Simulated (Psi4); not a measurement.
HNa, charge -1, doublet, at the geometry of the source list (a state made from the parent by changing its charge; the spin is typed, not shown lowest) (a gas-phase anion, which may not be bound at this level); CAM-B3LYP/def2-TZVPD (Psi4).

The Psi4 input:
```
memory 2 GB

molecule {
-1 2
  Na    0.43450000    0.13180000   -0.63540000
  H    -0.43450000   -0.13180000    0.63540000
}

set basis def2-tzvpd
set reference uks
set s_tolerance 1e-5
set s_orthogonalization canonical

energy('cam-b3lyp')
print_variables()
```

Task: Write the output that Psi4 gives for this input, abridged.

Result: 
```
   => Loading Basis Set <=

    Name: DEF2-TZVPD
    Role: ORBITAL
    Keyword: BASIS

         ---------------------------------------------------------
                                   SCF
               by Justin Turney, Rob Parrish, Andy Simmonett
                          and Daniel G. A. Smith
                              UKS Reference
         ---------------------------------------------------------

  ==> Geometry <==

    Molecular point group: c2v
    Full point group: C_inf_v

    Geometry (in Angstrom), charge = -1, multiplicity = 2:

       Center              X                  Y                   Z               Mass
    ------------   -----------------  -----------------  -----------------  -----------------
         NA          -0.000000000000     0.000000000000    -0.065595620021    22.989769282000
         H            0.000000000000     0.000000000000     1.496319422483     1.007825032230

  Running in c2v symmetry.

  Rotational constants: A = ************  B =      7.15698  C =      7.15698 [cm^-1]
  Rotational constants: A = ************  B = 214560.77911  C = 214560.77911 [MHz]
  Nuclear repulsion =    3.726802776698028

  Charge       = -1
  Multiplicity = 2
  Electrons    = 13
  Nalpha       = 7
  Nbeta        = 6

  ==> Algorithm <==

  SCF Algorithm Type is DF.
  DIIS enabled.
  MOM disabled.
  Fractional occupation disabled.
  Guess Type is SAD.
  Energy threshold   = 1.00e-06
  Density threshold  = 1.00e-06
  Integral threshold = 1.00e-12

  ==> Primary Basis <==

  Basis Set: DEF2-TZVPD
    Blend: DEF2-TZVPD
    Number of shells: 18
    Number of basis functions: 44
    Number of Cartesian functions: 47
    Spherical Harmonics?: true
    Max angular momentum: 2

  ==> DFT Potential <==

   => LibXC <=

    Version 7.1.2
    S. Lehtola, C. Steigemann, M. J. T. Oliveira, and M. A. L. Marques,  SoftwareX 7, 1–5 (2018) (10.1016/j.softx.2017.11.002)

   => Composite Functional: CAM-B3LYP <=

    CAM-B3LYP Hyb-GGA Exchange-Correlation Functional

    T. Yanai, D. P. Tew, and N. C. Handy,  Chem. Phys. Lett. 393, 51 (2004) (10.1016/j.cplett.2004.06.011)

    Deriv               =              1
    GGA                 =           TRUE
    Meta                =          FALSE

    Exchange Hybrid     =           TRUE
    MP2 Hybrid          =          FALSE

   => Exchange Functionals <=

    0.3500         Becke 88 [omega = 0.3300]
    0.4600   Short-range recipe for B88 functional - erf [omega = 0.3300]

   => Exact (HF) Exchange <=

    0.4600            HF,LR [omega = 0.3300]
    0.1900               HF

   => Correlation Functionals <=

    0.1900   Vosko, Wilk & Nusair (VWN5)
    0.8100   Lee, Yang & Parr

   => LibXC Density Thresholds  <==

    XC_HYB_GGA_XC_CAM_B3LYP:  1.00E-14

   => Molecular Quadrature <=

    Radial Scheme          =       TREUTLER
    Pruning Scheme         =           NONE
    Nuclear Scheme         =       TREUTLER

    Blocking Scheme        =         OCTREE
    BS radius alpha        =              1
    Pruning alpha          =              1
    Radial Points          =             75
    Spherical Points       =            302
    Total Points           =          44540
    Total Blocks           =            416
    Max Points             =            255
    Max Functions          =             44
    Weights Tolerance      =       1.00E-15

   => Loading Basis Set <=

    Name: (DEF2-TZVPD AUX)
    Role: JKFIT
    Keyword: DF_BASIS_SCF

  ==> Integral Setup <==

  SCF_SUBTYPE=INCORE selected. In-core MEM_DF algorithm will be used.
  Using in-core AOs.

  ==> MemDFJK: Density-Fitted J/K Matrices <==

    J tasked:                   Yes
    K tasked:                   Yes
    wK tasked:                  Yes
    Omega:                3.300E-01
    Algorithm:                 Core
    Schwarz Cutoff:           1E-12
    Mask sparsity (%):       0.0000
    Fitting Condition:        1E-10

   => Auxiliary Basis Set <=

  Basis Set: (DEF2-TZVPD AUX)
[...]
    Irrep   Nso     Nmo
   -------------------------
     A1        21      21
     A2         3       3
     B1        10      10
     B2        10      10
   -------------------------
    Total      44      44
   -------------------------

  ==> Iterations <==

                           Total Energy        Delta E     RMS |[F,P]|

   @DF-UKS iter SAD:  -162.64228068290382   -1.62642e+02   0.00000e+00
   @DF-UKS iter   1:  -162.75980770685990   -1.17527e-01   8.77519e-03 DIIS/ADIIS
   @DF-UKS iter   2:  -162.81500572477279   -5.51980e-02   4.98577e-03 DIIS/ADIIS
   @DF-UKS iter   3:  -162.83068936259349   -1.56836e-02   7.53155e-04 DIIS/ADIIS
   @DF-UKS iter   4:  -162.83176023357368   -1.07087e-03   3.30387e-04 DIIS/ADIIS
   @DF-UKS iter   5:  -162.83209206495562   -3.31831e-04   1.33329e-04 DIIS/ADIIS
   @DF-UKS iter   6:  -162.83216267048118   -7.06055e-05   4.50068e-05 DIIS
   @DF-UKS iter   7:  -162.83217598272574   -1.33122e-05   1.52276e-05 DIIS
   @DF-UKS iter   8:  -162.83217816870680   -2.18598e-06   3.58911e-06 DIIS
   @DF-UKS iter   9:  -162.83217829394044   -1.25234e-07   1.00021e-06 DIIS
   @DF-UKS iter  10:  -162.83217830306791   -9.12746e-09   3.53774e-07 DIIS
  Energy and wave function converged.

  ==> Post-Iterations <==

   Electrons on quadrature grid:
      Nalpha   =    6.9966713518 ; deviation = -3.329e-03
      Nbeta    =    5.9999993526 ; deviation = -6.474e-07
      Ntotal   =   12.9966707044 ; deviation = -3.329e-03

   @Spin Contamination Metric:   1.590497470E-03
   @S^2 Expected:                7.500000000E-01
   @S^2 Observed:                7.515904975E-01
   @S   Expected:                5.000000000E-01
   @S   Observed:                5.000000000E-01

    Orbital Energies [Eh]
    ---------------------

    Alpha Occupied:

[...]
       5A1     0.013897

    Alpha Virtual:

[...]
      21A1     6.050970

    Beta Occupied:

[...]
    Beta Virtual:

[...]
    Final Occupation by Irrep:
             A1    A2    B1    B2
    DOCC [     4,    0,    1,    1 ]
    SOCC [     1,    0,    0,    0 ]
    NA   [     5,    0,    1,    1 ]
    NB   [     4,    0,    1,    1 ]

  @DF-UKS Final Energy:  -162.83217830306791

   => Energetics <=

    Nuclear Repulsion Energy =              3.7268027766980283
    One-Electron Energy =                -237.9991716269261701
    Two-Electron Energy =                  82.6007216721226456
    DFT Exchange-Correlation Energy =     -11.1605311249624091
    Empirical Dispersion Energy =           0.0000000000000000
    VV10 Nonlocal Energy =                  0.0000000000000000
    Total Energy =                       -162.8321783030679057

  UHF NO Occupations:
  HONO-2 :    3 A1 1.9999994
  HONO-1 :    4 A1 1.9992052
  HONO-0 :    5 A1 1.0000000
  LUNO+0 :    6 A1 0.0007948
  LUNO+1 :    7 A1 0.0000006
  LUNO+2 :    2 B1 0.0000001
  LUNO+3 :    2 B2 0.0000001

Computation Completed

Properties will be evaluated at   0.000000,   0.000000,   0.000000 [a0]

Properties computed using the SCF density matrix

 Multipole Moments:

 ------------------------------------------------------------------------------------
     Multipole            Electronic (a.u.)      Nuclear  (a.u.)        Total (a.u.)
 ------------------------------------------------------------------------------------

 L = 1.  Multiply by 2.5417464519 to convert [e a0] to [Debye]
 Dipole X            :          0.0000000            0.0000000            0.0000000
 Dipole Y            :          0.0000000           -0.0000000           -0.0000000
 Dipole Z            :         -0.3231108            1.4640986            1.1409878
 Magnitude           :                                                    1.1409878

 ------------------------------------------------------------------------------------

  Variable Map:
  ----------------------------------------------------------------------------
[...]
  Array Variable Map:
  ----------------------------------------------------------------------------
[...]
[...]
```
